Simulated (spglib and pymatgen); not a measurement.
This cell was written in a non-standard basis with a shifted origin.

```
CELL_PARAMETERS angstrom
     -7.52264     0.00000     5.87266
     -3.76132     6.51480     0.00000
     -7.52264     0.00000     0.00000
ATOMIC_POSITIONS crystal
  La 0.75413 0.76806 0.70214
  La 0.25413 0.43473 0.86881
  Pm 0.25413 0.43356 0.36940
  Pm 0.75413 0.26748 0.70332
  Pm 0.75413 0.26748 0.20156
  Pm 0.75413 0.76924 0.20156
  Pm 0.25413 0.93532 0.36940
  Pm 0.25413 0.93532 0.86764
```

Problem. Reduce this cell to its standard setting and name the space group.

Solution. Hexagonal, point group 6/mmm, Pearson symbol hP8; the primitive cell holds 8 atoms. Sites, in one of the equivalent choices of origin:

Space group P6₃/mmc (No. 194); a = b = 7.523 Å, c = 5.873 Å, α = β = 90.00°, γ = 120.00°

```csv
atom,site,symmetry,x,y,z
La,2d,-6m2,0.6667,0.3333,0.2500
Pm,6h,mm2,0.1661,0.3322,0.2500
```

Coordinates from mp-976823 of the Materials Project (computed, not measured). By spglib and pymatgen, symprec 0.01 Å.
